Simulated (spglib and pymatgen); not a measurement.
# Cs₂KNdCl₆ in Fm-3m

```cif
data_Cl24Cs8K4Nd4
_chemical_formula_sum 'K4 Cs8 Nd4 Cl24'
_space_group_name_H-M_alt 'Fm-3m'
_space_group_IT_number 225
_space_group_name_Hall '-F 4 2 3'
_cell_length_a 11.53447
_cell_length_b 11.53447
_cell_length_c 11.53447
_cell_angle_alpha 90.000
_cell_angle_beta 90.000
_cell_angle_gamma 90.000
loop_
_atom_site_label
_atom_site_type_symbol
_atom_site_symmetry_multiplicity
_atom_site_Wyckoff_symbol
_atom_site_fract_x
_atom_site_fract_y
_atom_site_fract_z
_atom_site_occupancy
K1 K 4 b 0.50000 0.50000 0.50000 1
Cs1 Cs 8 c 0.25000 0.25000 0.25000 1
Nd1 Nd 4 a 0.00000 0.00000 0.00000 1
Cl1 Cl 24 e 0.00000 0.00000 0.23705 1
```

Problem. How many optical modes are there at Γ, of which symmetry, and which show in IR and Raman spectra?

Solution. Point group m-3m, 10 atoms in the primitive cell, 30 modes. Γ = A1g + Eg + T1g + 2T2g + 5T1u + T2u. Acoustic: T1u. IR active: 4T1u. Raman active: A1g + Eg + 2T2g. Silent: T1g + T2u. (Labels as in phonopy's character tables, standard setting.)

Structure: Materials Project mp-1112753, relaxed with DFT. Worked out with spglib and pymatgen to 0.01 Å.
